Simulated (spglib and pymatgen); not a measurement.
```
CELL_PARAMETERS angstrom
      3.76069    -5.24275     0.00000
      3.76069     5.24275     0.00000
      0.00000     0.00000     7.39105
ATOMIC_POSITIONS crystal
  Ho 0.46510 0.46510 0.00000
  Ho 0.53490 0.53490 0.50000
  Ho 0.46520 0.99960 0.25680
  Ho 0.53480 0.00040 0.75680
  Ho 0.99960 0.46520 0.74320
  Ho 0.00040 0.53480 0.24320
  Re 0.99870 0.99870 0.00000
  Re 0.00130 0.00130 0.50000
  O  0.05380 0.31000 0.46200
  O  0.94620 0.69000 0.96200
  O  0.31000 0.05380 0.53800
  O  0.69000 0.94620 0.03800
  O  0.07260 0.92740 0.25000
  O  0.92740 0.07260 0.75000
  O  0.63040 0.36960 0.25000
  O  0.36960 0.63040 0.75000
  O  0.91800 0.67320 0.52450
  O  0.08200 0.32680 0.02450
  O  0.67320 0.91800 0.47550
  O  0.32680 0.08200 0.97550
  O  0.36220 0.63780 0.25000
  O  0.63780 0.36220 0.75000
```

### Question
Convert this structure to an XYZ file.

### Answer

```xyz
22
Lattice="3.7607 -5.2427 0.0000 3.7607 5.2427 0.0000 0.0000 0.0000 7.3910" Properties=species:S:1:pos:R:3 pbc="T T T"
Ho     3.4982     0.0000     0.0000
Ho     4.0232     0.0000     3.6955
Ho     5.5087     2.8017     1.8980
Ho     2.0127    -2.8017     5.5935
Ho     5.5087    -2.8017     5.4930
Ho     2.0127     2.8017     1.7975
Re     7.5116     0.0000     0.0000
Re     0.0098     0.0000     3.6955
O      1.3681     1.3432     3.4147
O      6.1532    -1.3432     7.1102
O      1.3681    -1.3432     3.9764
O      6.1532     1.3432     0.2809
O      3.7607     4.4815     1.8478
O      3.7607    -4.4815     5.5433
O      3.7607    -1.3673     1.8478
O      3.7607     1.3673     5.5433
O      5.9840    -1.2834     3.8766
O      1.5374     1.2834     0.1811
O      5.9840     1.2834     3.5144
O      1.5374    -1.2834     7.2100
O      3.7607     1.4449     1.8478
O      3.7607    -1.4449     5.5433
```

Structure: Materials Project mp-558969, relaxed with DFT. Worked out with spglib and pymatgen to 0.01 Å.
